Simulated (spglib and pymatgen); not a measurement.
Space group I4/mmm (No. 139); a = b = 8.767 Å, c = 5.101 Å, α = β = γ = 90.00°

```json
[
 {"atom": "Dy", "site": "2a", "symmetry": "4/mmm", "x": "0.0000", "y": "0.0000", "z": "0.0000"},
 {"atom": "Zn", "site": "8f", "symmetry": "..2/m", "x": "0.2500", "y": "0.2500", "z": "0.2500"},
 {"atom": "Zn", "site": "8i", "symmetry": "m2m.", "x": "0.0000", "y": "0.3538", "z": "0.0000"},
 {"atom": "Zn", "site": "8j", "symmetry": "m2m.", "x": "0.0000", "y": "0.2167", "z": "0.5000"}
]
```

Q: Do the factor-group analysis of the Γ-point phonons.

A: Point group 4/mmm, 13 atoms in the primitive cell, 39 modes. Γ = 2A1g + 2A2g + 2B1g + 2B2g + 2Eg + A1u + 5A2u + 2B1u + 3B2u + 8Eu. Acoustic: A2u + Eu. IR active: 4A2u + 7Eu. Raman active: 2A1g + 2B1g + 2B2g + 2Eg. Silent: 2A2g + A1u + 2B1u + 3B2u. (Labels as in phonopy's character tables, standard setting.)

The structure is the DFT-relaxed one (GGA, GGA+U or r2SCAN) of Materials Project entry mp-1104551. By spglib and pymatgen, symprec 0.01 Å.
